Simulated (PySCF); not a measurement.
Gas-phase reaction: 2 TiCl3OH → 2 TiOCl2 + 2 Cl + H2

Computed with PySCF and rigid-rotor harmonic-oscillator thermochemistry at 1 bar. † marks an energy on the PBE0/def2-TZVP geometry and frequencies. MP2 freezes the core. Open shells (unrestricted): Cl (multiplicity 2); the rest are closed-shell singlets. Spin-orbit splitting is ignored; it lowers the true energy and changes the entropy of Cl. TiCl3OH: computed as isolated molecules; such fragments, hydroxides, amides, oligomers or adducts are transient or little studied in the gas. MP2 isn't extrapolated to the basis-set limit.

PBE/def2-TZVP† gives ΔH°(298 K) = 875 kJ.

What do r2SCAN/def2-TZVP†, HF/def2-TZVP†, MP2/def2-SVP† give?

r2SCAN/def2-TZVP†: 903 kJ; HF/def2-TZVP†: 751 kJ; MP2/def2-SVP†: 695 kJ. For scale, ΔH°(298 K) is 875 kJ at this level, 876 kJ at ωB97M-V/def2-TZVP†, and runs from 644 to 1138 kJ over the 18 levels computed.
